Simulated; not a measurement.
Space group P-43m (No. 215); a = 5.2952 Å, b = 5.2952 Å, c = 5.2952 Å, α = 90.00°, β = 90.00°, γ = 90.00°

```tsv
atom	site	symmetry	x	y	z
Si	4e	.3m	0.2392	0.2392	0.2392
Si	3c	-42.m	0.0000	0.5000	0.5000
```

In a 2×2×2 supercell of the conventional cell, repeated periodically, the Si atom at (0.0000, 0.5000, 0.5000) of the first cell is replaced by Sc; no atom relaxes.

Q: Which space group has the crystal after this change?

A: Tetragonal, point group -42m (order 8, from 24), Pearson symbol tP56. (No energy is implied.) Sites in one of the equivalent settings:

Space group P-42m (No. 111); a = b = c = 10.5904 Å, α = β = γ = 90.00°

```
atom  site  symmetry       x       y       z
----  ----  --------  ------  ------  ------
Si      4n       ..m  0.3696  0.3696  0.8804
Si      8o         1  0.1304  0.3696  0.1196
Si      4n       ..m  0.1304  0.1304  0.8804
Si      4n       ..m  0.3696  0.3696  0.3804
Si      8o         1  0.1304  0.3696  0.6196
Si      4n       ..m  0.1304  0.1304  0.3804
Sc      1d      -42m  0.5000  0.5000  0.0000
Si      2e      222.  0.0000  0.5000  0.0000
Si      1a      -42m  0.0000  0.0000  0.0000
Si      1b      -42m  0.5000  0.5000  0.5000
Si      2f      222.  0.0000  0.5000  0.5000
Si      1c      -42m  0.0000  0.0000  0.5000
Si      8o         1  0.2500  0.5000  0.2500
Si      8o         1  0.0000  0.2500  0.2500
```

Cell and atoms are relaxed ones (r2SCAN, not spin-polarised, no dispersion term). This is a model phase: the elements were set into a structure type, and it need not exist. Worked out with spglib and pymatgen to 0.01 Å.
